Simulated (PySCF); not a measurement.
Gas-phase reaction: Ga(CH₃)₃.NH₃ + CH₂ ⇌ Ga(CH₃)₂NH₂ + 2 CH₃

Computed with PySCF and rigid-rotor harmonic-oscillator thermochemistry at 1 bar. † marks an energy on the PBE0/def2-TZVP geometry and frequencies. CCSD(T) freezes the core. Open shells (unrestricted): CH₂ (multiplicity 3), CH₃ (multiplicity 2); the rest are closed-shell singlets. B3LYP is the form with VWN-RPA correlation. Ga: all electrons, no relativistic terms. Adducts (Ga(CH₃)₃.NH₃) have no counterpoise correction, and HF, PBE, BLYP, B3LYP and PBE0 lack dispersion. Methyl groups turn as free rotors in Ga(CH₃)₂NH₂. Ga(CH₃)₂NH₂: computed as isolated molecules; such fragments, hydroxides, amides, oligomers or adducts are transient or little studied in the gas. CCSD(T) isn't extrapolated to the basis-set limit. The harmonic model lacks anharmonicity and excited electronic states, which grow with temperature; levels with a mode under 35 cm⁻¹ are left out. Soft modes under 120 cm⁻¹ make the harmonic entropy rough for Ga(CH₃)₃.NH₃.

ΔH° and ΔS° at 298 K: B3LYP/def2-TZVP† -56 kJ, 126 J/K; BLYP/def2-TZVP† -67 kJ, 126 J/K; CCSD(T)/def2-SVP† -8 kJ, 126 J/K.

Question: With the heat capacities included, give log10 K (1 bar) at 500, 600, 1200, 1400, 1600 K from B3LYP/def2-TZVP†, BLYP/def2-TZVP†, CCSD(T)/def2-SVP†.

Answer: 
| T (K) | B3LYP/def2-TZVP† | BLYP/def2-TZVP† | CCSD(T)/def2-SVP† |
|---|---|---|---|
| 500 | 12.4 | 13.5 | 7.3 |
| 600 | 11.4 | 12.3 | 7.1 |
| 1200 | 8.5 | 9.0 | 6.4 |
| 1400 | 8.1 | 8.4 | 6.3 |
| 1600 | 7.7 | 8.0 | 6.1 |
